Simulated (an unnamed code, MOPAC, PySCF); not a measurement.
A family of related molecules: binary hydrides. Isolated molecules, 0 K electronic values unless said otherwise. Strings in code marks are SMILES.

Quantity: vertical ionisation energy (energy after one electron is removed minus that of the parent at the parent's geometry), in eV.

Level 1: frozen-core MP2/def2-TZVPP // PBE0-D3(BJ)/def2-TZVP (unnamed code)
Level 2: minus the HOMO energy of HF/3-21G // PBE0-D3(BJ)/def2-TZVP (PySCF)
Level 3: minus the HOMO energy of PM6 // PBE0-D3(BJ)/def2-TZVP (MOPAC)
Level 4: HF/def2-TZVPP // PBE0-D3(BJ)/def2-TZVP (unnamed code)

```
species   level 1  level 2  level 3  level 4
--------  -------  -------  -------  -------
`[NaH]`      6.91     7.38     6.47     6.09
`[GaH3]`    11.39    11.51    12.29    10.61
`O`         12.74    13.04    11.83    10.94
```
